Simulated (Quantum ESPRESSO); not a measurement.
Short convergence ladders for MgF₂ (Cmm2, 6 atoms in the cell)

```yaml
crystal:
  lattice:
    - [4.59690, 0.00000, 0.00000]
    - [0.00000, 4.59690, 0.00000]
    - [0.00000, 0.00000, 3.03475]
  atoms:
    - { symbol: Mg, position: [0.00000, 0.00000, 0.01648] }
    - { symbol: Mg, position: [0.50000, 0.50000, 0.50000] }
    - { symbol: F, position: [0.30300, 0.30300, 0.00000] }
    - { symbol: F, position: [0.80300, 0.19700, 0.50000] }
    - { symbol: F, position: [0.19700, 0.80300, 0.50000] }
    - { symbol: F, position: [0.69700, 0.69700, 0.00000] }
```

Base method: PBE, SSSP 1.1.2 efficiency (PBE) pseudopotentials (plane waves; Quantum ESPRESSO).

Base settings: ecutwfc = 40 Ry; ecutrho = 320 Ry; occupations = smearing; smearing = fd; degauss = 0.0036749 Ry; potentials = {Mg: Mg.pbe-n-kjpaw_psl.0.3.0.UPF, F: f_pbe_v1.4.uspp.F.UPF}; K_POINTS = automatic 2 2 3 0 0 0; conv_thr = 1e-10 Ry; mixing_beta = 0.7.

The count of work is k-points × plane waves × bands × iterations; it is no time. 

**The cutoff for other potential files**

Level: DFT, PBE, plane waves, SSSP 1.1.2 precision (PBE) pseudopotentials.

In this ladder: pseudopotentials = {Mg: mg_pbe_v1.4.uspp.F.UPF, F: F.oncvpsp.upf}. Moved along: ecutrho.

The second cell is the first with its lattice scaled by 0.98.

The mesh stays at the base's, so the ladder's end is converged at best in this setting alone.

| ecutwfc | free energy less the last step's (meV/atom) | energy of the compressed cell less the first (meV/atom) | pressure (GPa) | largest difference of a force vector from the last step's (eV/Å) | count of work / last |
|---|---|---|---|---|---|
| 34 Ry | 6378.45 | 31.62 | -236.87 | 0.139 | 0.11 |
| 41 Ry | 2735.06 | -2.90 | -138.34 | 0.125 | 0.14 |
| 52 Ry | 548.22 | 28.36 | -40.32 | 0.008 | 0.21 |
| 64 Ry | 57.98 | 37.57 | -1.80 | 0.002 | 0.28 |
| 75 Ry | 4.04 | 39.87 | 5.56 | 0.000 | 0.35 |
| 90 Ry | 1.35 | 39.86 | 6.25 | 0.000 | 0.47 |
| 112 Ry | 0.74 | 39.83 | 6.24 | 0.000 | 0.65 |
| 150 Ry | 0.00 | 39.82 | 6.19 | 0.000 | 1.0 |

Coarsest ecutwfc that holds the free energy within 5 meV/atom of the last step, with all finer ones: 75 Ry, at 0.35 of the last step's count of work; the step before is off by 58 meV/atom.

Coarsest ecutwfc that holds the energy of the compressed cell less the first within 2 meV/atom of the last step, with all finer ones: 75 Ry, at 0.35 of the last step's count of work; the step before is off by 2.2 meV/atom.

Coarsest ecutwfc that holds the pressure within 0.2 GPa of the last step, with all finer ones: 90 Ry; the step before is off by 0.64 GPa.

The energy difference between the two cells stays within 1 meV/atom of the last step's from 75 Ry on, the total only from 112 Ry on: much of the error is common to both cells and cancels.

At the lowest cutoff the pressure lies 243 GPa under the last step's, the usual sign of Pulay stress in an incomplete plane-wave basis.

**The relaxed cell against the cutoff**

On MgF₂ (P4_2/mnm, 6 atoms in the cell): atoms on their sites.

In this ladder: calculation = vc-relax; tprnfor = default; tstress = default. Moved along: ecutrho.

The mesh stays at the base's, so the ladder's end is converged at best in this setting alone.

```csv
ecutwfc,relaxed volume (Å³/atom),relaxation steps
20 Ry,7.840,6
24 Ry,8.913,6
28 Ry,9.862,7
34 Ry,10.790,4
40 Ry,11.236,5
48 Ry,11.333,6
60 Ry,11.332,6
80 Ry,11.331,6
```

Coarsest ecutwfc that holds the relaxed volume within 0.023 Å³/atom of the last step, with all finer ones: 48 Ry; the step before is off by 0.095 Å³/atom.

At the lowest cutoff the cell relaxes to a volume 31 % smaller than at the highest.

On the base run: the starting cell has typed, rounded lattice constants, without a prior relaxation at this level. Its lattice was rescaled by up to half a per cent. One atom was moved a little off its site on purpose.
